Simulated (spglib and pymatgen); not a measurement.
Space group Pm-3m (No. 221); a = 3.901 Å, b = 3.901 Å, c = 3.901 Å, α = 90.00°, β = 90.00°, γ = 90.00°

```
atom  site  symmetry       x       y       z
----  ----  --------  ------  ------  ------
V       1a      m-3m  0.0000  0.0000  0.0000
Pt      3c    4/mm.m  0.0000  0.5000  0.5000
```

Task: Describe the stacking of atomic layers parallel to (001) and the surface mesh of an ideal cut.

Result: Surface mesh 3.901 Å × 3.901 Å, angle 90.0°, area 15.22 Å². The stacking repeats (up to a lateral shift) every 3.901 Å. Layers (atoms within 0.1 Å grouped), per mesh:

```
layer  height (Å)  atoms  gap to next (Å)
-----  ----------  -----  ---------------
1            0.00    Pt2             1.95
2            1.95   Pt V             1.95
```

Coordinates from mp-372 of the Materials Project (computed, not measured). (spglib and pymatgen; tolerance 0.01 Å.)
